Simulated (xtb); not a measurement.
SbH₂F, SMILES [F][SbH2]. All values are semi-empirical tight-binding results from xtb (GFN2-xTB unless named), good for trends rather than for accurate numbers. Coordinates come from a GFN2-xTB optimisation.

Optimised geometry:

Bond lengths (Å): Sb1–H2 1.694, Sb1–H3 1.694, Sb1–F4 1.997. Bond angles (°): H2–Sb1–H3 88.4, H2–Sb1–F4 88.0, H3–Sb1–F4 88.0.
Charge 0, spin multiplicity 1.

For metal compounds this method's bond lengths and energies can be far off.

| Property | Result |
|---|---|
| point group as xtb finds it | Cs |
| orbital gap | 4.38 eV |
| zero-point energy | 8.1 kcal/mol |
| G − E(el) at 298.15 K (modified RRHO) | -8.4 kcal/mol |

Question: Give the atomic charges and the Wiberg bond orders between heavy atoms. (The exact figures need the calculation; the answer reports its results.)

Answer: charges (e) Sb1 0.40, H2 -0.03, H3 -0.03, F4 -0.33. Bond orders Sb1–F4 1.07.
